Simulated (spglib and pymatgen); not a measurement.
CrNi$_{3}$ structure problem

```
CrNi3
1.0
    3.54456     0.00000     0.00000
    0.00000     3.54456     0.00000
    0.00000     0.00000     3.54456
Cr Ni
1 3
Cartesian
  0.00000   0.00000   0.00000
  0.00000   1.77228   1.77228
  1.77228   0.00000   1.77228
  1.77228   1.77228   0.00000
```

Question: Give the reciprocal lattice vectors (with 2π) and the volume of the Brillouin zone.

Answer: rows in 1/Å:
```
1.7726  0.0000  0.0000
0.0000  1.7726  0.0000
0.0000  0.0000  1.7726
```

Zone volume 5.570 Å⁻³.

Question: How many irreducible k-points remain of a Γ-centred 6×6×6 mesh, with time reversal?

Answer: 20 of 216.

Question: Give a standard band path and its points in this reciprocal basis.

Answer: Several could match; the one computed here: the path of Hinuma et al. (seekpath, lattice type cP2): Γ–X, X–M, M–Γ, Γ–R, R–X, R–M.

```
point      k1      k2      k3
-----  ------  ------  ------
Γ      0.0000  0.0000  0.0000
X      0.0000  0.5000  0.0000
M      0.5000  0.5000  0.0000
R      0.5000  0.5000  0.5000
```

The structure is the DFT-relaxed one (GGA, GGA+U or r2SCAN) of Materials Project entry mp-1007974. Analysis: spglib and pymatgen, 0.01 Å.
